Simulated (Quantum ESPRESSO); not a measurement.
```
CELL_PARAMETERS angstrom
      0.00000     4.75953     4.75953
      4.75953     0.00000     4.75953
      4.75953     4.75953     0.00000
ATOMIC_POSITIONS crystal
  Cs 0.75000 0.75000 0.75000
  Cs 0.25000 0.25000 0.25000
  Rb 0.50000 0.50000 0.50000
  Sc 0.00000 0.00000 0.00000
  F  0.78518 0.21482 0.21482
  F  0.21482 0.78518 0.78518
  F  0.21482 0.78518 0.21482
  F  0.78518 0.21482 0.78518
  F  0.21482 0.21482 0.78518
  F  0.78518 0.78518 0.21482
```
Geometry: a computed entry of the Materials Project; it was not checked against measured cells. It is Cs2RbScF6 in Fm-3m; whether this form has been observed was not checked. Stability against distortions was not tested. The run has no spin polarisation.

With PBE (a modified build of Quantum ESPRESSO; gradients by PAW reconstruction on its ground state; JTH PAW datasets, 22.5 Ha):

```
quantity        PBE
------------  -----
Vzz F (a.u.)  0.195
```

Cores are frozen. Against all-electron runs on small test molecules, this scheme's |Vzz| missed by −6 to +4 % (−29 % in KF) on F. Static lattice: thermal averaging is not included.

Problem. What does the LDA, on its own JTH datasets and the same geometry, give?

Solution. 
```
quantity        LDA  LDA − PBE
------------  -----  ---------
Vzz F (a.u.)  0.183     -0.011
```

As single numbers, gradients under 0.02 a.u. lie near what cutoff and mesh leave (some 0.003 a.u. in our sweeps).
